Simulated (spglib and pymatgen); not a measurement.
```cif
data_B4Rh24Ti8
_chemical_formula_sum 'Ti8 B4 Rh24'
_space_group_name_H-M_alt 'Fm-3m'
_space_group_IT_number 225
_space_group_name_Hall '-F 4 2 3'
_cell_length_a 7.84367
_cell_length_b 7.84367
_cell_length_c 7.84367
_cell_angle_alpha 90.000
_cell_angle_beta 90.000
_cell_angle_gamma 90.000
loop_
_atom_site_label
_atom_site_type_symbol
_atom_site_symmetry_multiplicity
_atom_site_Wyckoff_symbol
_atom_site_fract_x
_atom_site_fract_y
_atom_site_fract_z
_atom_site_occupancy
Ti1 Ti 8 c 0.25000 0.25000 0.25000 1
B1 B 4 b 0.50000 0.50000 0.50000 1
Rh1 Rh 24 e 0.00000 0.00000 0.24178 1
```

Task: How many optical modes are there at Γ, of which symmetry, and which show in IR and Raman spectra?

Result: Point group m-3m, 9 atoms in the primitive cell, 27 modes. Γ = A1g + Eg + T1g + 2T2g + 4T1u + T2u. Acoustic: T1u. IR active: 3T1u. Raman active: A1g + Eg + 2T2g. Silent: T1g + T2u. (Labels as in phonopy's character tables, standard setting.)

Task: Which tensor components does the point group allow?

Result: 
| Item | Value |
|---|---|
| Point group | m-3m |
| Centre of inversion | yes |
| Chiral (Sohncke) group | no |
| Spontaneous polarisation | forbidden |
| Dielectric tensor | 1 independent; non-zero ε11, ε22, ε33 |
| Piezoelectric tensor | all zero |
| Elastic tensor | 3 independent; non-zero C11, C12, C13, C22, C23, C33, C44, C55, C66 |

(Cartesian frame: a along x, b in the xy plane; Voigt indices.)

Structure: Materials Project mp-571126, relaxed with DFT. By spglib and pymatgen, symprec 0.01 Å.
